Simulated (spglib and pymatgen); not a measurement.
```
CELL_PARAMETERS angstrom
      6.66271    -2.03938     0.00000
      6.66271     2.03938     0.00000
     -6.64056     0.00000    13.96800
ATOMIC_POSITIONS crystal
  Mn 0.00000 0.00000 0.50000
  Mn 0.00000 0.00000 0.00000
  Bi 0.77904 0.77904 0.62780
  Bi 0.22096 0.22096 0.37220
  Bi 0.64807 0.64807 0.86284
  Bi 0.35193 0.35193 0.13716
  Se 0.34298 0.34298 0.95642
  Se 0.65702 0.65702 0.04358
  Se 0.98735 0.98735 0.82642
  Se 0.01265 0.01265 0.17358
  Se 0.39948 0.39948 0.55445
  Se 0.60052 0.60052 0.44555
  Se 0.16645 0.16645 0.67780
  Se 0.83355 0.83355 0.32220
```

**Question.** Determine the space group and list the independent atoms.

**Answer.** Monoclinic, point group 2/m, Pearson symbol mS28; the primitive cell holds 14 atoms. Sites, in one of the equivalent choices of origin:

Space group C2/m (No. 12); a = 13.325 Å, b = 4.079 Å, c = 15.466 Å, α = 90.00°, β = 115.43°, γ = 90.00°

```json
[
 {"atom": "Mn", "site": "2c", "symmetry": "2/m", "x": "0.5000", "y": "0.5000", "z": "0.5000"},
 {"atom": "Mn", "site": "2a", "symmetry": "2/m", "x": "0.0000", "y": "0.0000", "z": "0.0000"},
 {"atom": "Bi", "site": "4i", "symmetry": "m", "x": "0.2210", "y": "0.0000", "z": "0.3722"},
 {"atom": "Bi", "site": "4i", "symmetry": "m", "x": "0.3519", "y": "0.0000", "z": "0.1372"},
 {"atom": "Se", "site": "4i", "symmetry": "m", "x": "0.1570", "y": "0.5000", "z": "0.0436"},
 {"atom": "Se", "site": "4i", "symmetry": "m", "x": "0.0127", "y": "0.0000", "z": "0.1736"},
 {"atom": "Se", "site": "4i", "symmetry": "m", "x": "0.3995", "y": "0.0000", "z": "0.5545"},
 {"atom": "Se", "site": "4i", "symmetry": "m", "x": "0.1664", "y": "0.0000", "z": "0.6778"}
]
```

Coordinates from mp-1104183 of the Materials Project (computed, not measured). By spglib and pymatgen, symprec 0.01 Å.
